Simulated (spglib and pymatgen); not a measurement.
Space group Pnma (No. 62); a = 6.5771 Å, b = 4.0884 Å, c = 7.5077 Å, α = 90.00°, β = 90.00°, γ = 90.00°

| atom | site | symmetry | x | y | z |
|---|---|---|---|---|---|
| Er | 4c | .m. | 0.0250 | 0.2500 | 0.8164 |
| Ga | 4c | .m. | 0.1529 | 0.2500 | 0.4372 |
| Co | 4c | .m. | 0.2730 | 0.2500 | 0.1207 |

Question: Which reflections appear in the electron diffraction pattern down [211]?

Answer: one of each Friedel pair, out to 0.99 1/Å (kinematic intensities, thin crystal, no double diffraction; above 0.5 % of the strongest):

```json
[
 {"hkl": "0 1 -1", "g (1/Å)": "0.279", "d (Å)": "3.591", "I (%)": "33"},
 {"hkl": "1 0 -2", "g (1/Å)": "0.307", "d (Å)": "3.260", "I (%)": "2.9"},
 {"hkl": "1 1 -3", "g (1/Å)": "0.493", "d (Å)": "2.030", "I (%)": "65"},
 {"hkl": "0 2 -2", "g (1/Å)": "0.557", "d (Å)": "1.795", "I (%)": "8.2"},
 {"hkl": "2 -1 -3", "g (1/Å)": "0.559", "d (Å)": "1.790", "I (%)": "8.2"},
 {"hkl": "2 0 -4", "g (1/Å)": "0.613", "d (Å)": "1.630", "I (%)": "17"},
 {"hkl": "2 -2 -2", "g (1/Å)": "0.635", "d (Å)": "1.576", "I (%)": "61"},
 {"hkl": "1 2 -4", "g (1/Å)": "0.739", "d (Å)": "1.353", "I (%)": "3.7"},
 {"hkl": "2 1 -5", "g (1/Å)": "0.772", "d (Å)": "1.296", "I (%)": "24"},
 {"hkl": "2 -3 -1", "g (1/Å)": "0.805", "d (Å)": "1.242", "I (%)": "100"},
 {"hkl": "0 3 -3", "g (1/Å)": "0.836", "d (Å)": "1.197", "I (%)": "81"},
 {"hkl": "3 -1 -5", "g (1/Å)": "0.843", "d (Å)": "1.186", "I (%)": "37"},
 {"hkl": "3 -2 -4", "g (1/Å)": "0.855", "d (Å)": "1.169", "I (%)": "3.8"},
 {"hkl": "3 -3 -3", "g (1/Å)": "0.952", "d (Å)": "1.051", "I (%)": "1.4"},
 {"hkl": "2 2 -6", "g (1/Å)": "0.985", "d (Å)": "1.015", "I (%)": "37"}
]
```

The structure is the DFT-relaxed one (GGA, GGA+U or r2SCAN) of Materials Project entry mp-11433. Worked out with spglib and pymatgen to 0.01 Å.
